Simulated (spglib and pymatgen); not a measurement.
# Ce₃(SiRh)₂ in Pbcm

Space group Pbcm (No. 57); a = 5.547 Å, b = 7.953 Å, c = 13.174 Å, α = β = γ = 90.00°

| atom | site | symmetry | x | y | z |
|---|---|---|---|---|---|
| Ce | 4d | ..m | 0.1442 | 0.2585 | 0.2500 |
| Ce | 8e | 1 | 0.6419 | 0.1115 | 0.0994 |
| Si | 4c | 2.. | 0.1466 | 0.2500 | 0.0000 |
| Si | 4d | ..m | 0.6456 | 0.4039 | 0.2500 |
| Rh | 8e | 1 | 0.1225 | 0.9657 | 0.0926 |

All Ce atoms are moved by 0.15 Å along [001], the rest is kept.

### Question
What space group results, and how do the sites split?

### Answer
Orthorhombic, point group mm2 (order 4, from 8), Pearson symbol oP28. Geometry alone; nothing is said of energy. Sites in one of the equivalent settings:

Space group Pca2₁ (No. 29); a = 7.953 Å, b = 5.547 Å, c = 13.174 Å, α = β = γ = 90.00°

```csv
atom,site,symmetry,x,y,z
Ce,4a,1,0.2415,0.1442,0.2386
Ce,4a,1,0.3885,0.6419,0.3892
Ce,4a,1,0.3885,0.6419,0.0881
Si,4a,1,0.2500,0.1466,0.0000
Si,4a,1,0.0961,0.6456,0.2500
Rh,4a,1,0.5343,0.1225,0.4074
Rh,4a,1,0.5343,0.1225,0.0926
```

Structure: Materials Project mp-978253, relaxed with DFT. Worked out with spglib and pymatgen to 0.01 Å.
